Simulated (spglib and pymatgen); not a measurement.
Space group F-43m (No. 216); a = b = c = 8.0281 Å, α = β = γ = 90.00°

```
atom  site  symmetry       x       y       z
----  ----  --------  ------  ------  ------
La      4a      -43m  0.0000  0.0000  0.0000
Ce      4d      -43m  0.7500  0.7500  0.7500
Al     16e       .3m  0.3753  0.3753  0.3753
```

Problem. Describe the stacking of atomic layers parallel to (110) and the surface mesh of an ideal cut.

Solution. Surface mesh 5.677 Å × 8.028 Å, angle 90.0°, area 45.57 Å². The stacking repeats (up to a lateral shift) every 2.838 Å. Layers (atoms within 0.1 Å grouped), per mesh:

```tsv
layer	height (Å)	atoms	gap to next (Å)
1	0.00	Al2	1.42
2	1.42	Al2 Ce La	1.42
```

The structure is the DFT-relaxed one (GGA, GGA+U or r2SCAN) of Materials Project entry mp-1222920. Worked out with spglib and pymatgen to 0.01 Å.
